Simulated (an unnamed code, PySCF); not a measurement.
Molecule: CH2BBr2, charge 0, multiplicity 2. It need not be the lowest isomer of its formula. 
Coordinates optimised at B3LYP-D3(BJ)/def2-TZVP (unnamed code):
SMILES: BrB(Br)[CH2]
```xyz
6

B     -0.6592     0.0537    -0.0284
C     -2.1597     0.1758    -0.0930
Br     0.4489     1.6274    -0.0820
Br     0.1716    -1.6779     0.1087
H     -2.6566     1.1356    -0.1704
H     -2.8098    -0.6906    -0.0651
```
Charge 0, spin multiplicity 2.

Dipole moments at this geometry, in debye (magnitudes).

```json
[
 {"level": "SVWN5/def2-TZVPD", "program": "PySCF", "dipole (D)": "1.60"},
 {"level": "BLYP/def2-TZVPD", "program": "unnamed code", "dipole (D)": "1.58"},
 {"level": "r2SCAN/def2-TZVPD", "program": "unnamed code", "dipole (D)": "1.73"},
 {"level": "B97M-V/def2-TZVPD", "program": "unnamed code", "dipole (D)": "1.74"},
 {"level": "B3LYP/def2-TZVPD", "program": "unnamed code", "dipole (D)": "1.76"},
 {"level": "PBE0/def2-TZVPD", "program": "unnamed code", "dipole (D)": "1.80"},
 {"level": "BHLYP/def2-TZVPD", "program": "unnamed code", "dipole (D)": "1.92"},
 {"level": "r2SCANh/def2-TZVPD", "program": "unnamed code", "dipole (D)": "1.78"},
 {"level": "M06-2X/def2-TZVPD", "program": "PySCF", "dipole (D)": "1.98"},
 {"level": "HSE06/def2-TZVPD", "program": "unnamed code", "dipole (D)": "1.80"},
 {"level": "LC-wPBE/def2-TZVPD", "program": "unnamed code", "dipole (D)": "1.95"},
 {"level": "wB97M-V/def2-TZVPD", "program": "unnamed code", "dipole (D)": "1.90"},
 {"level": "wB97X-V/def2-TZVPD", "program": "unnamed code", "dipole (D)": "…"},
 {"level": "CCSD(T)/aug-cc-pVDZ", "program": "unnamed code", "dipole (D)": "…"}
]
```

Problem. Complete the blanks.

Solution. 
- wB97X-V/def2-TZVPD, dipole (D): 1.93
- CCSD(T)/aug-cc-pVDZ, dipole (D): 1.73
